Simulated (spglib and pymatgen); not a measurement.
```cif
data_Sb4Tb2Zn
_chemical_formula_sum 'Tb2 Zn1 Sb4'
_space_group_name_H-M_alt 'P-4m2'
_space_group_IT_number 115
_space_group_name_Hall 'P -4 -2'
_cell_length_a 4.30052
_cell_length_b 4.30052
_cell_length_c 9.98310
_cell_angle_alpha 90.000
_cell_angle_beta 90.000
_cell_angle_gamma 90.000
loop_
_atom_site_label
_atom_site_type_symbol
_atom_site_symmetry_multiplicity
_atom_site_Wyckoff_symbol
_atom_site_fract_x
_atom_site_fract_y
_atom_site_fract_z
_atom_site_occupancy
Tb1 Tb 2 g 0.00000 0.50000 0.24661 1
Zn1 Zn 1 c 0.50000 0.50000 0.50000 1
Sb1 Sb 2 g 0.50000 0.00000 0.34415 1
Sb2 Sb 1 b 0.50000 0.50000 0.00000 1
Sb3 Sb 1 a 0.00000 0.00000 0.00000 1
```

**Question.** Which lines does a powder of this crystal give with neutron radiation (λ = 1.5401 Å)?

**Answer.** Simulated powder pattern, neutron, λ = 1.5401 Å (kinematic, ideal powder, no thermal factors, coherent scattering alone; the 30 strongest lines at most, above 1 %, up to 2θ = 90°):

```json
[
 {"2θ (°)": "22.49", "I/Imax (%)": "11", "hkl": "(101)"},
 {"2θ (°)": "26.76", "I/Imax (%)": "7.5", "hkl": "(003)"},
 {"2θ (°)": "27.34", "I/Imax (%)": "18", "hkl": "(102)"},
 {"2θ (°)": "30.70", "I/Imax (%)": "13", "hkl": "(111)"},
 {"2θ (°)": "34.03", "I/Imax (%)": "26", "hkl": "(103)"},
 {"2θ (°)": "34.50", "I/Imax (%)": "100", "hkl": "(112)"},
 {"2θ (°)": "35.94", "I/Imax (%)": "10", "hkl": "(004)"},
 {"2θ (°)": "41.80", "I/Imax (%)": "6.3", "hkl": "(104)"},
 {"2θ (°)": "41.97", "I/Imax (%)": "50", "hkl": "(200)"},
 {"2θ (°)": "50.33", "I/Imax (%)": "28", "hkl": "(105)"},
 {"2θ (°)": "50.48", "I/Imax (%)": "9.5", "hkl": "(203)"},
 {"2θ (°)": "50.82", "I/Imax (%)": "12", "hkl": "(212)"},
 {"2θ (°)": "55.09", "I/Imax (%)": "22", "hkl": "(213)"},
 {"2θ (°)": "56.42", "I/Imax (%)": "19", "hkl": "(204)"},
 {"2θ (°)": "60.73", "I/Imax (%)": "6.8", "hkl": "(214)"},
 {"2θ (°)": "60.86", "I/Imax (%)": "27", "hkl": "(220)"},
 {"2θ (°)": "63.68", "I/Imax (%)": "13", "hkl": "(116)"},
 {"2θ (°)": "67.55", "I/Imax (%)": "35", "hkl": "(215)"},
 {"2θ (°)": "67.67", "I/Imax (%)": "6.1", "hkl": "(223)"},
 {"2θ (°)": "69.34", "I/Imax (%)": "11", "hkl": "(107)"},
 {"2θ (°)": "69.71", "I/Imax (%)": "6.3", "hkl": "(311)"},
 {"2θ (°)": "71.59", "I/Imax (%)": "7.6", "hkl": "(303)"},
 {"2θ (°)": "71.87", "I/Imax (%)": "60", "hkl": "(312)"},
 {"2θ (°)": "72.75", "I/Imax (%)": "13", "hkl": "(224)"},
 {"2θ (°)": "73.22", "I/Imax (%)": "6.7", "hkl": "(117)"},
 {"2θ (°)": "76.21", "I/Imax (%)": "5.5", "hkl": "(008)"},
 {"2θ (°)": "82.80", "I/Imax (%)": "14", "hkl": "(305)"},
 {"2θ (°)": "83.18", "I/Imax (%)": "6.1", "hkl": "(322)"},
 {"2θ (°)": "84.47", "I/Imax (%)": "18", "hkl": "(217)"},
 {"2θ (°)": "86.60", "I/Imax (%)": "12", "hkl": "(323)"}
]
```

Structure: Materials Project mp-1217675, relaxed with DFT. Worked out with spglib and pymatgen to 0.01 Å.
